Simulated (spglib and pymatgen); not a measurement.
```yaml
crystal:
  lattice:
    - [-2.84300, 2.84300, 5.16125]
    - [2.84300, -2.84300, 5.16125]
    - [2.84300, 2.84300, -5.16125]
  atoms:
    - { symbol: Na, position: [0.25000, 0.25000, 0.00000] }
    - { symbol: Na, position: [0.75000, 0.75000, 0.00000] }
    - { symbol: Br, position: [0.50000, 0.00000, 0.50000] }
    - { symbol: Br, position: [0.00000, 0.50000, 0.50000] }
    - { symbol: F, position: [0.79980, 0.29980, 0.83354] }
    - { symbol: F, position: [0.20020, 0.70020, 0.16646] }
    - { symbol: F, position: [0.29980, 0.46626, 0.50000] }
    - { symbol: F, position: [0.70020, 0.53374, 0.50000] }
    - { symbol: F, position: [0.46626, 0.96626, 0.16646] }
    - { symbol: F, position: [0.53374, 0.03374, 0.83354] }
    - { symbol: F, position: [0.96626, 0.79980, 0.50000] }
    - { symbol: F, position: [0.03374, 0.20020, 0.50000] }
```

Task: Compute the reciprocal basis b1, b2, b3 (a_i·b_j = 2π δ_ij).

Result: rows in 1/Å:
```
0.0000  1.1050  0.6087
1.1050  0.0000  0.6087
1.1050  1.1050  0.0000
```

Zone volume 1.487 Å⁻³.

Task: Reduce the Γ-centred 11×11×11 Monkhorst–Pack mesh by symmetry and time reversal: how many points are left?

Result: 126 of 1331.

The structure is the DFT-relaxed one (GGA, GGA+U or r2SCAN) of Materials Project entry mp-1210052. Analysis: spglib and pymatgen, 0.01 Å.
